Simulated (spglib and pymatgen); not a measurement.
Total pair distribution g(r) of the ideal crystal, all pairs weighted alike, broadened by a Gaussian of σ = 0.08 Å:

(r (Å), g(r)): (3.3, 0.00); (3.4, 0.01); (3.5, 0.20); (3.6, 1.73); (3.7, 3.77); (3.8, 2.40); (3.9, 0.58); (4.0, 2.30); (4.1, 8.00); (4.2, 5.95); (4.3, 0.94); (4.4, 0.03); (4.5, 0.00); (4.6, 0.00); (4.7, 0.00); (4.8, 0.00); (4.9, 0.00); (5.0, 0.02); (5.1, 0.39); (5.2, 1.79); (5.3, 1.73); (5.4, 0.36); (5.5, 0.10); (5.6, 0.29); (5.7, 0.21); (5.8, 0.03); (5.9, 0.00); (6.0, 0.00)

### Question
To which candidate does the pair distribution belong?
A) Mg3Sb2, P-3m1 (No. 164), a = b = 4.5725 Å, c = 7.2447 Å, α = β = 90.00°, γ = 120.00°
B) Rb3Sb, P6₃/mmc (No. 194), a = b = 6.3752 Å, c = 11.2666 Å, α = β = 90.00°, γ = 120.00°
C) RbBr, Fm-3m (No. 225), a = b = c = 6.9119 Å, α = β = γ = 90.00°
D) InSb, F-43m (No. 216), a = b = c = 6.6332 Å, α = β = γ = 90.00°

### Answer
B, Rb3Sb, P6₃/mmc (No. 194), a = b = 6.3752 Å, c = 11.2666 Å, α = β = 90.00°, γ = 120.00°

Other candidates: InSb, DFT-relaxed, Materials Project mp-20012; Mg3Sb2, DFT-relaxed, Materials Project mp-2646; RbBr, DFT-relaxed, Materials Project mp-22867.

Coordinates from mp-16319 of the Materials Project (computed, not measured). Worked out with spglib and pymatgen to 0.01 Å.
